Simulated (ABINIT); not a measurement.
Planning a run of ABINIT 10.8.3 on MoS2 (P6_3/mmc). The input:

```
acell 3*1.0 Angstrom
rprim 
  3.169000000004 -0.000000000001 0.000000000000
  -1.584500000001 2.744434504597 0.000000000000
  0.000000000000 0.000000000000 12.324000000000
ntypat 2
znucl 42 16
natom 6
typat 1 1 2 2 2 2
xred 
  0.333333333333 0.666666666667 0.250000000000
  0.666666666667 0.333333333333 0.750000000000
  0.333333333333 0.666666666667 0.623000000000
  0.666666666667 0.333333333333 0.123000000000
  0.333333333333 0.666666666667 0.877000000000
  0.666666666667 0.333333333333 0.377000000000
pp_dirpath "pseudos"
pseudos "Mo.upf, S.upf"
ecut 36
ngkpt 3 3 1
nshiftk 1
shiftk 0 0 0
kptopt 1
chksymbreak 0
istwfk *1
occopt 1
irdwfk 1
optdriver 3
nband 349
ecuteps 6.6
inclvkb 2
awtr 1
symchi 1
gwcalctyp 10
mbpt_sciss 0.581 eV
nqptdm 1
qptdm 
  0 0 0
indata_prefix "in"
outdata_prefix "out"
tmpdata_prefix "tmp"
```

The database entry behind the starting cell differs from later determinations by our own check (about 0.3 % long), so it need not match the best structure at ambient conditions.

```sh
OMP_NUM_THREADS=1 mpirun -n 4 abinit run.abi > log
```

Estimate wall time and host memory on 4 MPI ranks of Arm Neoverse V2, shared host.

It took 44 s; on shared hardware allow 22 s to 88 s. Peak host memory was 1.4 GiB.

[Paths, hosts, dates, memory and timing lines, banners, echoed tables and standing remarks are left out of the program output.]

[Logs are printed without paths, hosts, clocks, repeated set-up lines and the standing remarks that a program may print on its own settings, such as how far it seeks lower states.]

[Runs of the session that timed out or met a known fault of the program may be left out.]

[Hosts, paths, dates, database ids (printed as entryN), source tags and the programs' standing remarks are cut or masked in the printed files.]

[G0W0 gaps are taken among the corrected bands and points alone; a level outside them can change the order at an edge.]

[Where the unnamed code stands beside ABINIT at settings called matched, ABINIT's density can come from a denser mesh and the files from another edition; pairs whose starting gaps differed by over 0.03 eV were left out, so agreement reads better than it is.]
